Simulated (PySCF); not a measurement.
Ligands exchanged one at a time, Ge Br-OCH3. Isolated molecules, 0 K electronic values unless said otherwise. One relaxed conformer stands for each flexible species; it need not be the lowest. Strings in code marks are SMILES.

Method: PBE-D3(BJ)/def2-TZVP // PBE0-D3(BJ)/def2-SVP in PySCF 2.14.0. Excitations are Tamm–Dancoff values on a coarser integration grid. The basis has no diffuse functions, so Rydberg states are missing or too high.

```csv
species,S1–T1 gap (TDA) (eV),T1 excitation (TDA) (eV),LUMO (eV),S1 oscillator strength
0 of 4 Br replaced by OCH3 (`[Br][Ge]([Br])([Br])[Br]`),–,–,-3.73,0.000
1 of 4 Br replaced by OCH3 (`C[O][Ge]([Br])([Br])[Br]` (C–O–Ge–Br torsion 60°)),0.21,3.93,-3.13,?
"2 of 4 Br replaced by OCH3 (`[Br][Ge]([O]C)([O]C)[Br]` (C–O–Ge–Br torsion -179°, Br–Ge–O–C torsion 63°))",?,4.39,-2.43,0.004
4 of 4 Br replaced by OCH3 (`C[O][Ge]([O]C)([O]C)[O]C`),0.31,5.47,?,0.011
```

What belongs in the gaps?


- 1 of 4 Br replaced by OCH3 (`C[O][Ge]([Br])([Br])[Br]` (C–O–Ge–Br torsion 60°)), S1 oscillator strength: 0.003
- 2 of 4 Br replaced by OCH3 (`[Br][Ge]([O]C)([O]C)[Br]` (C–O–Ge–Br torsion -179°, Br–Ge–O–C torsion 63°)), S1–T1 gap (TDA) (eV): 0.23
- 4 of 4 Br replaced by OCH3 (`C[O][Ge]([O]C)([O]C)[O]C`), LUMO (eV): -0.83
